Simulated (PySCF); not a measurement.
Gas-phase reaction: 3 ZrCl4 + 3 HO2 ⇌ 3 ZrCl3OH + 3 Cl + O3

Computed with PySCF (xtb for GFN2) and rigid-rotor harmonic-oscillator thermochemistry at 1 bar. † marks an energy on the PBE0/def2-TZVP geometry and frequencies; other levels use their own. MP2 freezes the core. Open shells (unrestricted): HO2 (multiplicity 2), Cl (multiplicity 2, electronic degeneracy 6); the rest are closed-shell singlets. GFN2 has no spin-polarisation term. Spin-orbit splitting is ignored; it lowers the true energy and changes the entropy of Cl. Zr: scalar-relativistic def2 core potential, no spin-orbit coupling. ZrCl3OH: computed as isolated molecules; such fragments, hydroxides, amides, oligomers or adducts are transient or little studied in the gas. MP2 isn't extrapolated to the basis-set limit; its ΔH°(298 K) is -75.3 kJ in def2-SVP and -33.3 kJ in def2-TZVPP. The harmonic model lacks anharmonicity and excited electronic states, which grow with temperature; levels with a mode under 35 cm⁻¹ are left out. Strong static correlation: O3. Soft modes under 120 cm⁻¹ make the harmonic entropy rough for ZrCl4, ZrCl3OH.

ΔH° and ΔS° at 298 K: BLYP/def2-TZVP† 101 kJ, 101 J/K; GFN2-xTB -17 kJ, 98 J/K; MP2/def2-TZVPP† -33 kJ, 101 J/K; PBE/def2-SVP 134 kJ, 93 J/K; PBE/def2-TZVP† 145 kJ, 101 J/K; PBE0/def2-QZVP† 159 kJ, 101 J/K.

With the heat capacities included, give log10 K (1 bar) at 600, 1000, 1800, 2000, 2500 K from BLYP/def2-TZVP†, GFN2-xTB, MP2/def2-TZVPP†, PBE/def2-SVP, PBE/def2-TZVP†, PBE0/def2-QZVP†.


| T (K) | BLYP/def2-TZVP† | GFN2-xTB | MP2/def2-TZVPP† | PBE/def2-SVP | PBE/def2-TZVP† | PBE0/def2-QZVP† |
|---|---|---|---|---|---|---|
| 600 | -3.1 | 7.0 | 8.5 | -6.5 | -7.0 | -8.2 |
| 1000 | 0.9 | 6.9 | 7.9 | -1.4 | -1.4 | -2.2 |
| 1800 | 3.9 | 7.2 | 7.8 | 2.4 | 2.6 | 2.2 |
| 2000 | 4.3 | 7.2 | 7.8 | 2.9 | 3.2 | 2.8 |
| 2500 | 5.1 | 7.4 | 7.9 | 3.9 | 4.2 | 3.9 |
